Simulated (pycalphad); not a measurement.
An equivalent pycalphad script:

```python
from pycalphad import Database, equilibrium, calculate, variables as v
import numpy as np
db = Database('COST507.tdb')
comps = ['ZR', 'V', 'VA']
phases = ['BCC_A2', 'HCP_A3', 'LIQUID', 'OMEGA', 'V2ZR']
eq = equilibrium(db, comps, phases, {v.X('V'): 0.886, v.T: np.arange(2400, 499, -40), v.P: 101325, v.N: 1}, output=['HM', 'SM'])
```

All values are pycalphad results on the COST 507 light-alloy database (1999) (1 atm), not direct measurements. These are 1990s assessments: newer ones move some temperatures and phases. Amounts are mole fractions of atoms. Diffusion is slow at the low end, where real alloys seldom reach equilibrium.

Results at three of the temperatures:

```
T = 1440.00 K, P = 101325 Pa, N = 1 mol of atoms
G = -77191 J/mol, H = 34046 J/mol, S = 77.25 J/(mol K)  (SER reference)
chemical potentials (J/mol): Zr -93393, V -75106
phase             fraction      x(Zr)       x(V)
BCC_A2              0.7313     0.0334     0.9666
V2ZR                0.2687     0.3333     0.6667
```

```
T = 1200.00 K, P = 101325 Pa, N = 1 mol of atoms
G = -59408 J/mol, H = 25619 J/mol, S = 70.86 J/(mol K)  (SER reference)
chemical potentials (J/mol): Zr -73436, V -57603
phase             fraction      x(Zr)       x(V)
BCC_A2              0.6893     0.0152     0.9848
V2ZR                0.3107     0.3333     0.6667
```

```
T = 800.00 K, P = 101325 Pa, N = 1 mol of atoms
G = -33465 J/mol, H = 13178 J/mol, S = 58.30 J/(mol K)  (SER reference)
chemical potentials (J/mol): Zr -43606, V -32160
phase             fraction      x(Zr)       x(V)
BCC_A2              0.6616     0.0018     0.9982
V2ZR                0.3384     0.3333     0.6667
```

Changes of the phase set, refined by bisection:

| T (°C) | phases above | phases below |
|---|---|---|
| 1773.1 | LIQUID | BCC_A2 + LIQUID |
| 1279.6 | BCC_A2 + LIQUID | BCC_A2 + V2ZR |

Database names, with the compositions (at.%) that they take in these runs: V2ZR: V 67 Zr 33. BCC_A2 is bcc.
